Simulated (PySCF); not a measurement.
Gas-phase reaction: H2Te + 4 O = TeO2 + H2O2

Computed with PySCF and rigid-rotor harmonic-oscillator thermochemistry at 1 bar. † marks an energy on the PBE0/def2-TZVP geometry and frequencies. Open shells (unrestricted): O (multiplicity 3); the rest are closed-shell singlets. Spin-orbit splitting is ignored; it lowers the true energy and changes the entropy of O. B3LYP is the form with VWN-RPA correlation. Te: scalar-relativistic def2 core potential, no spin-orbit coupling.

B3LYP/def2-TZVP† gives ΔH°(298 K) = -1225 kJ.

Task: What do ωB97M-V/def2-TZVP†, M06-2X/def2-TZVP†, PBE0/def2-SVP† give?

Result: ωB97M-V/def2-TZVP†: -1226 kJ; M06-2X/def2-TZVP†: -1213 kJ; PBE0/def2-SVP†: -1112 kJ. For scale, ΔH°(298 K) is -1225 kJ at this level, -1226 kJ at ωB97M-V/def2-TZVP†, and runs from -2712 to -216 kJ over the 18 levels computed.
